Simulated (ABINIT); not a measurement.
ABINIT 10.0.3, DFT, PBE, plane waves, JTH v2.0 PBE PAW: MgPd3 (from the phase in space group 221, mp-7753), 4 atoms. Basis and mesh were picked for this test and aren't claimed converged.

```yaml
cell: 3.94, 3.94, 3.94 Å; 90, 90, 90°
task: scf
ecut: 17.5 Ha
pawecutdg: 35 Ha
nband: 40
k mesh (ngkpt): 6×6×6
shiftk: 0×0×0
nstep: 100
tolvrs: 1e-09
occopt: 3
tsmear: 0.005 Ha
prtwf: 0
prtden: 0
paral_kgb: 1
ranks over k-points and spins (np_spkpt): 2
ranks over bands (npband): 1
ranks over FFT planes (npfft): 1
bands a rank in one block (bandpp): 40
wfoptalg: 114
nline: 4 (default)
kptopt: 1 (default)
k-points after symmetry: 20
bands: 40
symmetry_operations: 48
```

Settings of this run: diemac = 1e+06, iprcel = 0, iscf = 12, dielng = 1.07748; 2 ranks.

```
iteration  deltaE (Ha)     residm      nres2
---------  -----------  ---------  ---------
1           -4.501E+02  3.933E-04  6.078E+00
2           -5.873E-04  1.524E-05  2.720E+00
3           -4.174E-03  7.475E-06  4.800E+00
4           -8.056E-03  1.492E-06  5.647E+00
5           -8.395E-03  1.774E-06  7.408E+00
6           -1.303E-02  2.660E-06  9.433E+00
7           -1.273E-02  1.998E-06  1.183E+01
8           -1.957E-02  4.488E-06  1.486E+01
9           -1.703E-02  2.841E-06  1.812E+01
10          -2.777E-02  7.220E-06  2.210E+01
11          -1.902E-02  3.929E-06  2.617E+01
12          -3.750E-02  1.093E-05  3.080E+01
13          -1.536E-02  5.341E-06  3.526E+01
14          -4.728E-02  1.533E-05  4.002E+01
…                    …          …          …
51           7.100E-02  2.787E-05  7.458E+01
52          -7.107E-02  2.139E-04  7.459E+01
53           7.103E-02  2.377E-05  7.459E+01
54          -7.107E-02  3.326E-04  7.459E+01
55           7.104E-02  2.803E-05  7.460E+01
56          -7.107E-02  7.467E-05  7.460E+01
57           7.105E-02  1.377E-05  7.460E+01
58          -7.107E-02  3.325E-04  7.460E+01
…                    …          …          …
93           7.107E-02  2.359E-05  7.460E+01
94          -7.107E-02  3.017E-04  7.460E+01
95           7.107E-02  2.821E-05  7.460E+01
96          -7.107E-02  1.540E-04  7.460E+01
97           7.107E-02  1.846E-05  7.460E+01
98          -7.107E-02  3.355E-04  7.460E+01
99           7.107E-02  2.580E-05  7.460E+01
100         -7.107E-02  3.551E-05  7.460E+01
```

It was not converged within nstep = 100 iterations.

Task: What should be changed so that self-consistency is reached?

Result: This is not unique; one that fits is iscf = 14 (11 SCF iterations), all else kept. The other changes of this size gave: iscf = 13 (16). With more settings changed, the fewest of all runs of this system: npulayit = 7 (default), iscf = 17 (default), dielng = 2 bohr, diemix = 0.7 (default) (8). Counts are of single runs.
